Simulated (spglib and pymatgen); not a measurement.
Space group P4/nmm, origin choice 1 (No. 129); a = 4.3100 Å, b = 4.3100 Å, c = 9.4962 Å, α = 90.00°, β = 90.00°, γ = 90.00°

```csv
atom,site,symmetry,x,y,z
Sm,2c,4mm,0.5000,0.0000,0.2748
Sb,2a,-4m2,0.0000,0.0000,0.0000
Te,2c,4mm,0.0000,0.5000,0.3754
```

### Question
Which lines does a powder of this crystal give with Cu Kα radiation (λ = 1.54184 Å)?

### Answer
Simulated powder pattern, Cu Kα, λ = 1.54184 Å (kinematic, ideal powder, no thermal factors, no anomalous dispersion; the 30 strongest lines at most, above 1 %, up to 2θ = 90°):

| 2θ (°) | d (Å) | I/Imax (%) | hkl |
|---|---|---|---|
| 22.66 | 3.925 | 14 | (101) |
| 27.96 | 3.191 | 14 | (102) |
| 28.19 | 3.165 | 44 | (003) |
| 29.31 | 3.048 | 24 | (110) |
| 30.81 | 2.902 | 100 | (111) |
| 34.99 | 2.565 | 92 | (112) |
| 35.18 | 2.551 | 64 | (103) |
| 41.92 | 2.155 | 62 | (200) |
| 43.52 | 2.079 | 5.7 | (104) |
| 48.17 | 1.889 | 4.1 | (211) |
| 48.61 | 1.873 | 7.6 | (114) |
| 51.15 | 1.786 | 5.2 | (212) |
| 51.29 | 1.781 | 33 | (203) |
| 52.66 | 1.738 | 15 | (105) |
| 55.84 | 1.646 | 34 | (213) |
| 57.15 | 1.612 | 6.1 | (115) |
| 57.78 | 1.596 | 4.4 | (204) |
| 60.78 | 1.524 | 20 | (220) |
| 62.02 | 1.496 | 3.9 | (214) |
| 62.52 | 1.486 | 14 | (106) |
| 66.58 | 1.405 | 9.0 | (116) |
| 68.32 | 1.373 | 14 | (223) |
| 68.89 | 1.363 | 4.2 | (310) |
| 69.48 | 1.353 | 13 | (215) |
| 69.70 | 1.349 | 19 | (311) |
| 72.10 | 1.310 | 22 | (312) |
| 72.21 | 1.308 | 7.8 | (303) |
| 78.14 | 1.223 | 15 | (216) |
| 84.57 | 1.146 | 3.9 | (305) |
| 87.16 | 1.118 | 9.8 | (323) |

Structure: Materials Project mp-1019138, relaxed with DFT. Worked out with spglib and pymatgen to 0.01 Å.
